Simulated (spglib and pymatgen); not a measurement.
Here is the system:

```
Sr2GdCu3(PbO4)2
1.0
    3.84619     0.00000     0.00000
    0.00000     3.84619     0.00000
    0.00000     0.00000    16.04175
Sr Gd Cu Pb O
2 1 3 2 8
Direct
  0.00000   0.00000   0.77809
  0.00000   0.00000   0.22191
  0.00000   0.00000   0.00000
  0.00000   0.00000   0.50000
  0.50000   0.50000   0.89361
  0.50000   0.50000   0.10639
  0.50000   0.50000   0.38779
  0.50000   0.50000   0.61221
  0.00000   0.50000   0.90635
  0.00000   0.50000   0.09365
  0.50000   0.00000   0.90635
  0.50000   0.00000   0.09365
  0.00000   0.00000   0.38400
  0.00000   0.00000   0.61600
  0.50000   0.50000   0.74835
  0.50000   0.50000   0.25165
```

**Question.** Determine the space group and list the independent atoms.

**Answer.** Tetragonal, point group 4/mmm, Pearson symbol tP16; the primitive cell holds 16 atoms. Sites, in one of the equivalent choices of origin:

Space group P4/mmm (No. 123); a = b = 3.846 Å, c = 16.042 Å, α = β = γ = 90.00°

```json
[
 {"atom": "Sr", "site": "2g", "symmetry": "4mm", "x": "0.0000", "y": "0.0000", "z": "0.2219"},
 {"atom": "Gd", "site": "1a", "symmetry": "4/mmm", "x": "0.0000", "y": "0.0000", "z": "0.0000"},
 {"atom": "Cu", "site": "1b", "symmetry": "4/mmm", "x": "0.0000", "y": "0.0000", "z": "0.5000"},
 {"atom": "Cu", "site": "2h", "symmetry": "4mm", "x": "0.5000", "y": "0.5000", "z": "0.1064"},
 {"atom": "Pb", "site": "2h", "symmetry": "4mm", "x": "0.5000", "y": "0.5000", "z": "0.3878"},
 {"atom": "O", "site": "4i", "symmetry": "2mm.", "x": "0.0000", "y": "0.5000", "z": "0.0937"},
 {"atom": "O", "site": "2g", "symmetry": "4mm", "x": "0.0000", "y": "0.0000", "z": "0.3840"},
 {"atom": "O", "site": "2h", "symmetry": "4mm", "x": "0.5000", "y": "0.5000", "z": "0.2517"}
]
```

The structure is the DFT-relaxed one (GGA, GGA+U or r2SCAN) of Materials Project entry mp-22543. By spglib and pymatgen, symprec 0.01 Å.
